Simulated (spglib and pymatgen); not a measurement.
## ScOF in P2₁/c

Space group P2₁/c (No. 14); a = 5.1843 Å, b = 5.1559 Å, c = 5.2496 Å, α = γ = 90.00°, β = 99.86°

| atom | site | symmetry | x | y | z |
|---|---|---|---|---|---|
| Sc | 4e | 1 | 0.6922 | 0.4725 | 0.2877 |
| O | 4e | 1 | 0.4559 | 0.2463 | 0.4878 |
| F | 4e | 1 | 0.0569 | 0.6747 | 0.3422 |

Do the factor-group analysis of the Γ-point phonons.

Point group 2/m, 12 atoms in the primitive cell, 36 modes. Γ = 9Ag + 9Bg + 9Au + 9Bu. Acoustic: Au + 2Bu. IR active: 8Au + 7Bu. Raman active: 9Ag + 9Bg. Silent: none. (Labels as in phonopy's character tables, standard setting.)

Coordinates from mp-4661 of the Materials Project (computed, not measured). Analysis: spglib and pymatgen, 0.01 Å.
